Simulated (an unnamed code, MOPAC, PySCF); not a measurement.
Molecule: BNH (charge +1, singlet). SMILES: B#[NH+]
Geometry: optimised at B3LYP-D3(BJ)/def2-TZVP (unnamed code).

Unscaled harmonic wavenumbers (cm⁻¹) in rising order, each level at the stationary point that it reaches from this structure (no distance between atoms moves by over 0.3 Å); the order of modes can differ between levels, and a negative number is imaginary. B3LYP-D3(BJ)/def2-TZVP (PySCF, at the structure above): 530, 530, 2083, 3650.

PM3 (MOPAC): 687, 687, 2168, 3427. Zero-point energy 10.0 against 9.7 kcal/mol; where all levels lie over 400 cm⁻¹, the wavenumbers are on average 1.143 times those of B3LYP-D3(BJ)/def2-TZVP.

PM7 (MOPAC): 1050, 1050, 1835, 2720. Zero-point energy 9.5 against 9.7 kcal/mol; where all levels lie over 400 cm⁻¹, the wavenumbers are on average 1.397 times those of B3LYP-D3(BJ)/def2-TZVP.

HF/3-21G (unnamed code): 839, 839, 2199, 3823. Zero-point energy 11.0 against 9.7 kcal/mol; where all levels lie over 400 cm⁻¹, the wavenumbers are on average 1.317 times those of B3LYP-D3(BJ)/def2-TZVP.

B3LYP/6-31G* (unnamed code): 474, 474, 2083, 3693. Zero-point energy 9.6 against 9.7 kcal/mol; where all levels lie over 400 cm⁻¹, the wavenumbers are on average 0.950 times those of B3LYP-D3(BJ)/def2-TZVP.
